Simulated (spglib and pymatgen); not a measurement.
Space group C2/m (No. 12); a = 38.552 Å, b = 3.851 Å, c = 11.198 Å, α = γ = 90.00°, β = 90.92°

```tsv
atom	site	symmetry	x	y	z
Tm	4i	m	0.2344	0.0000	0.6470
Tm	4i	m	0.0690	0.5000	0.3572
Tm	4i	m	0.1049	0.5000	0.0105
Tm	4i	m	0.0395	0.0000	0.7276
Tm	4i	m	0.1333	0.0000	0.6575
Tm	4i	m	0.2988	0.0000	0.0568
Tm	4i	m	0.1571	0.0000	0.3056
Tm	2b	2/m	0.0000	0.5000	0.0000
S	4i	m	0.4099	0.0000	0.2482
S	4i	m	0.0527	0.0000	0.5021
S	4i	m	0.4511	0.5000	0.0315
S	4i	m	0.2202	0.0000	0.4080
S	4i	m	0.3138	0.0000	0.3075
S	4i	m	0.1667	0.5000	0.1494
S	4i	m	0.0072	0.5000	0.2385
S	4i	m	0.2551	0.5000	0.1204
S	4i	m	0.3662	0.0000	0.5385
S	4i	m	0.3530	0.5000	0.0926
S	4i	m	0.0930	0.0000	0.2063
```

Primitive lattice vectors (Å):
```
19.2762  -1.9254   0.0000
19.2762   1.9254   0.0000
-0.1804   0.0000  11.1964
```

**Question.** Give the reciprocal lattice vectors (with 2π) and the volume of the Brillouin zone.

**Answer.** rows in 1/Å:
```
 0.1630  -1.6316   0.0026
 0.1630   1.6316   0.0026
 0.0000   0.0000   0.5612
```

Zone volume 0.2985 Å⁻³.

**Question.** How many irreducible k-points remain of a Γ-centred 6×6×2 mesh, with time reversal?

**Answer.** 26 of 72.

Coordinates from mp-637631 of the Materials Project (computed, not measured). Worked out with spglib and pymatgen to 0.01 Å.
